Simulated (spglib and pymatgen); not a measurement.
```cif
data_Fe12Ga12Tb2
_chemical_formula_sum 'Tb2 Ga12 Fe12'
_space_group_name_H-M_alt 'Immm'
_space_group_IT_number 71
_space_group_name_Hall '-I 2 2'
_cell_length_a 5.00748
_cell_length_b 8.55042
_cell_length_c 8.61383
_cell_angle_alpha 90.000
_cell_angle_beta 90.000
_cell_angle_gamma 90.000
loop_
_atom_site_label
_atom_site_type_symbol
_atom_site_symmetry_multiplicity
_atom_site_Wyckoff_symbol
_atom_site_fract_x
_atom_site_fract_y
_atom_site_fract_z
_atom_site_occupancy
Tb1 Tb 2 a 0.00000 0.00000 0.00000 1
Ga1 Ga 4 j 0.50000 0.00000 0.18705 1
Ga2 Ga 4 i 0.00000 0.00000 0.34576 1
Ga3 Ga 4 g 0.00000 0.33443 0.00000 1
Fe1 Fe 4 h 0.50000 0.24311 0.00000 1
Fe2 Fe 8 k 0.25000 0.25000 0.25000 1
```

Q: Decompose the zone-centre vibrations into irreducible representations and say which are IR or Raman active.

A: Point group mmm, 13 atoms in the primitive cell, 39 modes. Γ = 4Ag + 2B1g + 2B2g + 4B3g + 3Au + 8B1u + 8B2u + 8B3u. Acoustic: B1u + B2u + B3u. IR active: 7B1u + 7B2u + 7B3u. Raman active: 4Ag + 2B1g + 2B2g + 4B3g. Silent: 3Au. (Labels as in phonopy's character tables, standard setting.)

Structure: Materials Project mp-645166, relaxed with DFT. Analysis: spglib and pymatgen, 0.01 Å.
